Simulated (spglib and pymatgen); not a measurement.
Space group P6₃/mmc (No. 194); a = 8.490 Å, b = 8.490 Å, c = 8.719 Å, α = 90.00°, β = 90.00°, γ = 120.00°

```json
[
 {"atom": "Zr", "site": "12k", "symmetry": ".m.", "x": "0.2016", "y": "0.4032", "z": "0.0537"},
 {"atom": "Zr", "site": "6h", "symmetry": "mm2", "x": "0.5389", "y": "0.0778", "z": "0.2500"},
 {"atom": "Re", "site": "6h", "symmetry": "mm2", "x": "0.2152", "y": "0.1076", "z": "0.2500"},
 {"atom": "Re", "site": "2a", "symmetry": "-3m.", "x": "0.0000", "y": "0.0000", "z": "0.0000"},
 {"atom": "B", "site": "2c", "symmetry": "-6m2", "x": "0.3333", "y": "0.6667", "z": "0.2500"}
]
```

Task: What layers does a cut along (001) meet, and what is the surface unit cell?

Result: Surface mesh 8.490 Å × 8.490 Å, angle 120.0°, area 62.42 Å². The stacking repeats (up to a lateral shift) every 8.719 Å. Layers (atoms within 0.1 Å grouped), per mesh:

```json
[
 {"layer": "1", "height (Å)": "0.00", "atoms": "Zr3", "gap to next (Å)": "0.47"},
 {"layer": "2", "height (Å)": "0.47", "atoms": "Re", "gap to next (Å)": "0.47"},
 {"layer": "3", "height (Å)": "0.94", "atoms": "Zr3", "gap to next (Å)": "1.71"},
 {"layer": "4", "height (Å)": "2.65", "atoms": "B Re3 Zr3", "gap to next (Å)": "1.71"},
 {"layer": "5", "height (Å)": "4.36", "atoms": "Zr3", "gap to next (Å)": "0.47"},
 {"layer": "6", "height (Å)": "4.83", "atoms": "Re", "gap to next (Å)": "0.47"},
 {"layer": "7", "height (Å)": "5.30", "atoms": "Zr3", "gap to next (Å)": "1.71"},
 {"layer": "8", "height (Å)": "7.01", "atoms": "B Re3 Zr3", "gap to next (Å)": "1.71"}
]
```

The structure is the DFT-relaxed one (GGA, GGA+U or r2SCAN) of Materials Project entry mp-1193442. By spglib and pymatgen, symprec 0.01 Å.
